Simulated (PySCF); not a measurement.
The scaffold silaethenyl-X carries different groups X. Isolated molecules, 0 K electronic values unless said otherwise. One relaxed conformer stands for each flexible species; it need not be the lowest. Strings in code marks are SMILES.

The S1–T1 gap (TDA) from two functionals at the same geometries (PBE0-D3(BJ)/def2-TZVP), both in PySCF: PBE-D3(BJ)/def2-TZVP and PBE0-D3(BJ)/def2-TZVP. Excitations are Tamm–Dancoff values on a coarser integration grid. The basis has no diffuse functions, so Rydberg states are missing or too high.

```csv
species,PBE-D3(BJ)/def2-TZVP (eV),PBE0-D3(BJ)/def2-TZVP (eV)
X = bromo (`C=[SiH]Br`),1.71,2.12
X = selanyl (`[SiH]([SeH])=C` (C–Si–Se–H torsion 0°)),1.25,1.72
X = methylamino (`C=[SiH]NC` (C–Si–N–C torsion 0°)),1.32,1.84
X = thioformyl (`[SiH](=C)C=S` (C–Si–C–S torsion 0°)),0.53,0.59
```

Over these rows, drawn at random from the members with no instability flagged (it was tested for open shells, ions and some series alone), PBE minus PBE0-D3(BJ): mean -0.37 eV, from -0.51 eV to -0.06 eV.
